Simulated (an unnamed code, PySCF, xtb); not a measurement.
Homolysis of single bonds, series SiF3-X. All species are isolated molecules in the gas phase. One relaxed conformer stands for each flexible species; it need not be the lowest. Strings in code marks are SMILES.

Quantity: homolytic bond dissociation enthalpy at 298 K (no spin–orbit term), in eV. Thermal and zero-point terms are GFN2-xTB rigid-rotor harmonic values (xtb).

Level 1: B3LYP/LANL2DZ // r2SCAN-D4/def2-TZVP (PySCF)
Level 2: PBE/6-31G* // r2SCAN-D4/def2-TZVP (PySCF)
Level 3: frozen-core MP2/6-31G* // r2SCAN-D4/def2-TZVP (PySCF)
Level 4: HF/def2-TZVPP // r2SCAN-D4/def2-TZVP (unnamed code)

```tsv
species	level 1	level 2	level 3	level 4
Si–Se bond of `F[Si](F)(F)[SeH]`, giving `F[Si](F)F` and `[SeH]`	2.54	3.74	3.65	2.64
Si–Al bond of `F[Si](F)(F)[AlH2]`, giving `F[Si](F)F` and `[AlH2]`	3.01	3.19	3.14	2.35
Si–S bond of `F[Si](F)(F)S`, giving `F[Si](F)F` and `[SH]`	2.72	4.09	4.00	3.06
Si–Cl bond of `F[Si](F)(F)Cl`, giving `F[Si](F)F` and `[Cl]`	3.29	4.94	4.87	3.95
Si–Br bond of `F[Si](F)(F)Br`, giving `F[Si](F)F` and `[Br]`	2.72	4.38	4.31	3.31
```
